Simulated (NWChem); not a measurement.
```
                       SMILES   formula       geometry optimised at
-  --------------------------  --------  --------------------------
A                   C=C(Cl)OC   C3H5ClO  B3LYP/6-31G* (spherical d)
B              [SiH3]C(F)(F)F   CH3F3Si         PBE-D3(BJ)/def2-SVP
C  [F][Nb]([F])([F])([F])[Cl]    NbClF4               PBE0/def2-SVP
D   [NH]=[W](=[NH])([OH])[Cl]  WN2H3OCl               PBE0/def2-SVP
```

Q: Rank by dipole moment, lowest first, as NWChem gives it at SCAN/def2-SVP; def2 core potentials past Kr. Flexible species stand in one conformer each, which need not be the lowest.

A: C (1.14 D), A (1.69 D), B (1.96 D), D (3.58 D)
